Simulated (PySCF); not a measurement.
Ligands exchanged one at a time, Sn Br-C2H5. Gas-phase values, no solvent. One relaxed conformer stands for each flexible species; it need not be the lowest. Strings in code marks are SMILES.

Level of theory: PBE-D3(BJ)/def2-TZVP // B3LYP-D3(BJ)/def2-SVP (PySCF 2.14.0). All candidates: neutral, multiplicity 1. Excitations are Tamm–Dancoff values on a coarser integration grid. The basis has no diffuse functions, so Rydberg states are missing or too high.

- T1 excitation (TDA): 3.48 eV
- LUMO: -3.48 eV
- S1 excitation (TDA): 3.78 eV

**Question.** Which member has these values?
A. `C[CH2][Sn]([CH2]C)([CH2]C)[CH2]C`
B. `C[CH2][Sn]([Br])([Br])[CH2]C` (C–C–Sn–Br torsion 165°, Br–Sn–C–C torsion -58°)
C. `C[CH2][Sn]([Br])([Br])[Br]` (C–C–Sn–Br torsion 60°)

**Answer.** C, `C[CH2][Sn]([Br])([Br])[Br]` (C–C–Sn–Br torsion 60°). The others give `C[CH2][Sn]([Br])([Br])[CH2]C` (C–C–Sn–Br torsion 165°, Br–Sn–C–C torsion -58°): 4.04 eV, -2.25 eV, 4.67 eV; `C[CH2][Sn]([CH2]C)([CH2]C)[CH2]C`: 5.39 eV, -0.27 eV, 5.70 eV
